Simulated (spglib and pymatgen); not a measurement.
**La(BIr)$_{4}$ in P4₂/n**

Space group P4₂/n, origin choice 1 (No. 86); a = b = 7.725 Å, c = 3.972 Å, α = β = γ = 90.00°

| atom | site | symmetry | x | y | z |
|---|---|---|---|---|---|
| La | 2b | -4.. | 0.0000 | 0.0000 | 0.5000 |
| B | 8g | 1 | 0.1583 | 0.7203 | 0.1057 |
| Ir | 8g | 1 | 0.1093 | 0.3411 | 0.1061 |

Problem. Generate every atomic position in the conventional cell.

Solution. 18 atoms, in fractional coordinates:

| atom | x | y | z |
|---|---|---|---|
| La | 0.0000 | 0.0000 | 0.5000 |
| La | 0.5000 | 0.5000 | 0.0000 |
| B | 0.1583 | 0.7203 | 0.1057 |
| B | 0.2203 | 0.3417 | 0.6057 |
| B | 0.2797 | 0.1583 | 0.8943 |
| B | 0.3417 | 0.7797 | 0.3943 |
| B | 0.6583 | 0.2203 | 0.3943 |
| B | 0.7203 | 0.8417 | 0.8943 |
| B | 0.7797 | 0.6583 | 0.6057 |
| B | 0.8417 | 0.2797 | 0.1057 |
| Ir | 0.1093 | 0.3411 | 0.1061 |
| Ir | 0.1589 | 0.6093 | 0.6061 |
| Ir | 0.3411 | 0.8907 | 0.8939 |
| Ir | 0.3907 | 0.1589 | 0.3939 |
| Ir | 0.6093 | 0.8411 | 0.3939 |
| Ir | 0.6589 | 0.1093 | 0.8939 |
| Ir | 0.8411 | 0.3907 | 0.6061 |
| Ir | 0.8907 | 0.6589 | 0.1061 |

Structure: Materials Project mp-9596, relaxed with DFT. Analysis: spglib and pymatgen, 0.01 Å.
